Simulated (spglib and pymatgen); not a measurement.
Simulated powder pattern, Cu Kα, λ = 1.54184 Å (kinematic, ideal powder, no thermal factors, no anomalous dispersion; the 14 strongest lines at most, above 1 %, up to 2θ = 90°):

```
2θ (°)  I/Imax (%)
------  ----------
27.29           41
27.33           43
27.52          100
28.56           93
30.26           26
30.27           25
30.29           50
30.34           48
32.89           50
35.55           45
46.32           22
47.43           31
50.43           18
56.33           17
```

Task: To which candidate does the pattern belong?
A) K2Ta4O11, R-3c, hexagonal axes (No. 167), a = b = 6.2925 Å, c = 37.0030 Å, α = β = 90.00°, γ = 120.00°
B) TaMnO4, P2/c (No. 13), a = 4.6424 Å, b = 5.6889 Å, c = 4.9743 Å, α = γ = 90.00°, β = 91.80°
C) Ta2Bi4O11, P-1 (No. 2), a = 6.5908 Å, b = 7.6676 Å, c = 9.9105 Å, α = 78.90°, β = 89.76°, γ = 89.92°
D) FeBiO3, P4mm (No. 99), a = b = 3.7514 Å, c = 4.8798 Å, α = β = γ = 90.00°

Result: C, Ta2Bi4O11, P-1 (No. 2), a = 6.5908 Å, b = 7.6676 Å, c = 9.9105 Å, α = 78.90°, β = 89.76°, γ = 89.92°

Other candidates: FeBiO3, DFT-relaxed, Materials Project mp-1069079; TaMnO4, DFT-relaxed, Materials Project mp-1208589; K2Ta4O11, DFT-relaxed, Materials Project mp-1195471.

The structure is the DFT-relaxed one (GGA, GGA+U or r2SCAN) of Materials Project entry mp-29680. By spglib and pymatgen, symprec 0.01 Å.
